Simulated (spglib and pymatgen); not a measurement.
## Ba2GdCl7 structure problem

```cif
data_Ba8Cl28Gd4
_chemical_formula_sum 'Ba8 Gd4 Cl28'
_space_group_name_H-M_alt 'P21/c'
_space_group_IT_number 14
_space_group_name_Hall '-P 2ybc'
_cell_length_a 6.89402
_cell_length_b 15.67142
_cell_length_c 10.63303
_cell_angle_alpha 90.000
_cell_angle_beta 90.662
_cell_angle_gamma 90.000
loop_
_atom_site_label
_atom_site_type_symbol
_atom_site_symmetry_multiplicity
_atom_site_Wyckoff_symbol
_atom_site_fract_x
_atom_site_fract_y
_atom_site_fract_z
_atom_site_occupancy
Ba1 Ba 4 e 0.26570 0.06070 0.17590 1
Ba2 Ba 4 e 0.26590 0.72060 0.04950 1
Gd1 Gd 4 e 0.21780 0.37250 0.21760 1
Cl1 Cl 4 e 0.29030 0.14110 0.46830 1
Cl2 Cl 4 e 0.86820 0.42930 0.12320 1
Cl3 Cl 4 e 0.70040 0.04090 0.29000 1
Cl4 Cl 4 e 0.00190 0.89610 0.07030 1
Cl5 Cl 4 e 0.49000 0.24160 0.19710 1
Cl6 Cl 4 e 0.00170 0.72610 0.29540 1
Cl7 Cl 4 e 0.48820 0.39520 0.41580 1
```

With the formal charges Ba +2, Gd +3, Cl -1, give the electrostatic site potentials and the Ewald energy per formula unit.

Ewald energy -92.75 eV per Ba2GdCl7 (-8949 kJ/mol). Potentials: Ba (4e at 0.266, 0.061, 0.176) -15.04 V, Ba (4e at 0.266, 0.721, 0.049) -15.01 V, Gd (4e) -22.13 V, Cl (4e at 0.290, 0.141, 0.468) 8.07 V, Cl (4e at 0.868, 0.429, 0.123) 8.23 V, Cl (4e at 0.700, 0.041, 0.290) 7.96 V, Cl (4e at 0.002, 0.896, 0.070) 8.64 V, Cl (4e at 0.490, 0.242, 0.197) 8.71 V, Cl (4e at 0.002, 0.726, 0.295) 8.76 V, Cl (4e at 0.488, 0.395, 0.416) 8.63 V (zero of potential: the cell average). This is the point-charge term alone, without repulsion, polarisation or covalency.

The structure is the DFT-relaxed one (GGA, GGA+U or r2SCAN) of Materials Project entry mp-29084. Worked out with spglib and pymatgen to 0.01 Å.
